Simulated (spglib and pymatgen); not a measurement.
# Lu(Ni2As)2: a form to analyse

```yaml
crystal:
  lattice:
    - [7.14087, 0.00000, 0.00000]
    - [0.00000, 7.14087, 0.00000]
    - [0.00000, 0.00000, 3.71522]
  atoms:
    - { symbol: Lu, position: [0.50000, 0.50000, 0.00000] }
    - { symbol: Lu, position: [0.00000, 0.00000, 0.50000] }
    - { symbol: Ni, position: [0.15462, 0.58814, 0.50000] }
    - { symbol: Ni, position: [0.84538, 0.41186, 0.50000] }
    - { symbol: Ni, position: [0.91186, 0.65462, 0.00000] }
    - { symbol: Ni, position: [0.08814, 0.34538, 0.00000] }
    - { symbol: Ni, position: [0.65462, 0.91186, 0.00000] }
    - { symbol: Ni, position: [0.34538, 0.08814, 0.00000] }
    - { symbol: Ni, position: [0.41186, 0.84538, 0.50000] }
    - { symbol: Ni, position: [0.58814, 0.15462, 0.50000] }
    - { symbol: As, position: [0.71780, 0.71780, 0.50000] }
    - { symbol: As, position: [0.28220, 0.28220, 0.50000] }
    - { symbol: As, position: [0.78220, 0.21780, 0.00000] }
    - { symbol: As, position: [0.21780, 0.78220, 0.00000] }
```

**Question.** Compute the reciprocal basis b1, b2, b3 (a_i·b_j = 2π δ_ij).

**Answer.** rows in 1/Å:
```
0.8799  0.0000  0.0000
0.0000  0.8799  0.0000
0.0000  0.0000  1.6912
```

Zone volume 1.309 Å⁻³.

**Question.** Reduce the Γ-centred 5×5×9 Monkhorst–Pack mesh by symmetry and time reversal: how many points are left?

**Answer.** 30 of 225.

Coordinates from mp-1104964 of the Materials Project (computed, not measured). (spglib and pymatgen; tolerance 0.01 Å.)
